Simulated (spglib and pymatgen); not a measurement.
```
CELL_PARAMETERS angstrom
      4.69565     0.00000     0.00000
     -2.34782     4.06655     0.00000
      0.00000     0.00000     7.68493
ATOMIC_POSITIONS crystal
  Nd 0.00000 0.00000 0.00000
  Nd 0.00000 0.00000 0.50000
  Zn 0.66667 0.33333 0.25000
  Zn 0.33333 0.66667 0.75000
  In 0.66667 0.33333 0.75000
  In 0.33333 0.66667 0.25000
```

**Question.** Convert this structure to an XYZ file.

**Answer.** 
```xyz
6
Lattice="4.6956 0.0000 0.0000 -2.3478 4.0666 0.0000 0.0000 0.0000 7.6849" Properties=species:S:1:pos:R:3 pbc="T T T"
Nd     0.0000     0.0000     0.0000
Nd     0.0000     0.0000     3.8425
Zn     2.3478     1.3555     1.9212
Zn     0.0000     2.7110     5.7637
In     2.3478     1.3555     5.7637
In     0.0000     2.7110     1.9212
```

Coordinates from mp-1018822 of the Materials Project (computed, not measured). Analysis: spglib and pymatgen, 0.01 Å.
